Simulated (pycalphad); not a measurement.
## Effect of Ta content in Ti-Ta

All values are pycalphad results on the COST 507 light-alloy database (1999) (1 atm), not direct measurements. The database dates from 1999; later assessments differ in places, in temperatures and in the compounds included. Phase fractions are per mole of atoms. Diffusion is slow at the low end, where real alloys seldom reach equilibrium.

```csv
alloy,liquidus (K),first solid,solidus (K),phases at 1025 K
Ti-7.2Ta (at.%),2030,BCC_A2,1998,"BCC_A2 0.61, HCP_A3 0.39"
Ti-21.6Ta (at.%),2191,BCC_A2,2103,BCC_A2 1.00
Ti-28.8Ta (at.%),2270,BCC_A2,2155,BCC_A2 1.00
Ti-43.2Ta (at.%),2439,BCC_A2,2270,BCC_A2 1.00
```

BCC_A2 is bcc; HCP_A3 is hcp.
